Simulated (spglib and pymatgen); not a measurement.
# RbLaNb2O7: a form to analyse

```
CELL_PARAMETERS angstrom
     -2.77472    11.26097     2.79243
      2.77472   -11.26097     2.79243
      2.77472    11.26097    -2.79243
ATOMIC_POSITIONS crystal
  Rb 0.50000 0.00000 0.50000
  Rb 0.00000 0.00000 0.00000
  La 0.23550 0.98550 0.25000
  La 0.76450 0.01450 0.75000
  Nb 0.84829 0.49548 0.35281
  Nb 0.15171 0.50452 0.64719
  Nb 0.64267 0.49548 0.14719
  Nb 0.35733 0.50452 0.85281
  O  0.42582 0.00000 0.92582
  O  0.57418 0.00000 0.07418
  O  0.57418 0.50000 0.57418
  O  0.42582 0.50000 0.42582
  O  0.81763 0.56763 0.25000
  O  0.18237 0.43237 0.75000
  O  0.51829 0.45029 0.06800
  O  0.48171 0.54971 0.93200
  O  0.88229 0.45029 0.43200
  O  0.11771 0.54971 0.56800
  O  0.09432 0.50000 0.09432
  O  0.90568 0.50000 0.90568
  O  0.90568 0.00000 0.40568
  O  0.09432 0.00000 0.59432
```

Question: Give the reciprocal lattice vectors (with 2π) and the volume of the Brillouin zone.

Answer: rows in 1/Å:
```
0.0000  0.2790  1.1250
1.1322  0.0000  1.1250
1.1322  0.2790  0.0000
```

Zone volume 0.7107 Å⁻³.

Question: How many irreducible k-points remain of a Γ-centred 12×12×12 mesh, with time reversal?

Answer: 280 of 1728.

Coordinates from mp-553965 of the Materials Project (computed, not measured). Analysis: spglib and pymatgen, 0.01 Å.
